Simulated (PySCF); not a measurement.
Gas-phase reaction: Al₂H₆ + 3 NH₂ = 2 AlH₃.NH₃ + N

Energies from PySCF, thermal terms from the rigid-rotor harmonic-oscillator model, ideal gas at 1 bar. † marks an energy on the PBE0/def2-TZVP geometry and frequencies; other levels use their own. MP2 and CCSD(T) freeze the core. 6-31G* has spherical d functions here. Open shells (unrestricted): NH₂ (multiplicity 2), N (multiplicity 4); the rest are closed-shell singlets. Adducts (AlH₃.NH₃) have no counterpoise correction, and HF, PBE, BLYP, B3LYP and PBE0 lack dispersion. Al₂H₆, AlH₃.NH₃: computed as isolated molecules; such fragments, hydroxides, amides, oligomers or adducts are transient or little studied in the gas. MP2 isn't extrapolated to the basis-set limit. CCSD(T) isn't extrapolated to the basis-set limit.

```csv
level,"ΔH°(298 K), kJ"
CCSD(T)/def2-SVP†,-317
CCSD(T)/def2-TZVPP†,…
HF/6-31G*,-311
MP2/def2-SVP†,-350
ωB97X-V/def2-TZVP†,…
```

**Question.** What belongs in the gaps?

**Answer.** 
- CCSD(T)/def2-TZVPP†, ΔH°(298 K), kJ: -272
- ωB97X-V/def2-TZVP†, ΔH°(298 K), kJ: -252
